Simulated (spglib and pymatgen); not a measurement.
Li$_{3}$Pt: tetragonal, a = 3.9285 Å, b = 3.9285 Å, c = 7.2806 Å, α = 90.00°, β = 90.00°, γ = 90.00°.

Question: Give the spacings of the planes (3 0 -1) and (130) and the angle between them.

Answer: d(3 0 -1) = 1.289 Å, d(130) = 1.242 Å, angle between normals 71.9°; both lie in the zone [3 -1 9].

Question: Give the spacings of the planes (203) and (-2 1 3) and the angle between them.

Answer: d(203) = 1.527 Å, d(-2 1 3) = 1.423 Å, angle between normals 101.2°; both lie in the zone [-3 -12 2].

Question: Give the spacings of the planes (3 -2 3) and (1 3 -2) and the angle between them.

Answer: d(3 -2 3) = 0.994 Å, d(1 3 -2) = 1.176 Å, angle between normals 111.1°; both lie in the zone [-5 9 11].

Coordinates from mp-976322 of the Materials Project (computed, not measured). Worked out with spglib and pymatgen to 0.01 Å.
